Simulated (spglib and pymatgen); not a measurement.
**Ba3FeRu2O9 in P6₃/mmc**

Space group P6₃/mmc (No. 194); a = b = 5.8125 Å, c = 14.1390 Å, α = β = 90.00°, γ = 120.00°

```json
[
 {"atom": "Ba", "site": "4f", "symmetry": "3m.", "x": "0.3333", "y": "0.6667", "z": "0.0890"},
 {"atom": "Ba", "site": "2b", "symmetry": "-6m2", "x": "0.0000", "y": "0.0000", "z": "0.2500"},
 {"atom": "Fe", "site": "2a", "symmetry": "-3m.", "x": "0.0000", "y": "0.0000", "z": "0.0000"},
 {"atom": "Ru", "site": "4f", "symmetry": "3m.", "x": "0.6667", "y": "0.3333", "z": "0.1603"},
 {"atom": "O", "site": "12k", "symmetry": ".m.", "x": "0.3371", "y": "0.1686", "z": "0.0822"},
 {"atom": "O", "site": "6h", "symmetry": "mm2", "x": "0.5090", "y": "0.0179", "z": "0.2500"}
]
```

All Fe atoms are moved by 0.15 Å along [111], the rest is kept.

Which space group has the crystal after this change?

Monoclinic, point group m (order 2, from 24), Pearson symbol mS60. (No energy is implied.) Sites in one of the equivalent settings:

Space group Cc (No. 9); a = 5.813 Å, b = 10.068 Å, c = 14.139 Å, α = β = γ = 90.00°

```tsv
atom	site	symmetry	x	y	z
Ba	4a	1	0.0000	0.6667	0.0890
Ba	4a	1	0.0000	0.6667	0.4110
Ba	4a	1	0.0000	0.0000	0.2500
Fe	4a	1	0.0098	0.0000	0.0098
Ru	4a	1	0.0000	0.3333	0.1603
Ru	4a	1	0.0000	0.3333	0.3397
O	4a	1	0.2529	0.0843	0.5822
O	4a	1	0.2471	0.4157	0.4178
O	4a	1	0.0000	0.1686	0.0822
O	4a	1	0.0000	0.1686	0.4178
O	4a	1	0.2471	0.4157	0.0822
O	4a	1	0.2529	0.0843	0.9178
O	4a	1	0.2634	0.2455	0.7500
O	4a	1	0.2366	0.2545	0.2500
O	4a	1	0.0000	0.4910	0.2500
```

The structure is the DFT-relaxed one (GGA, GGA+U or r2SCAN) of Materials Project entry mp-1214638. (spglib and pymatgen; tolerance 0.01 Å.)
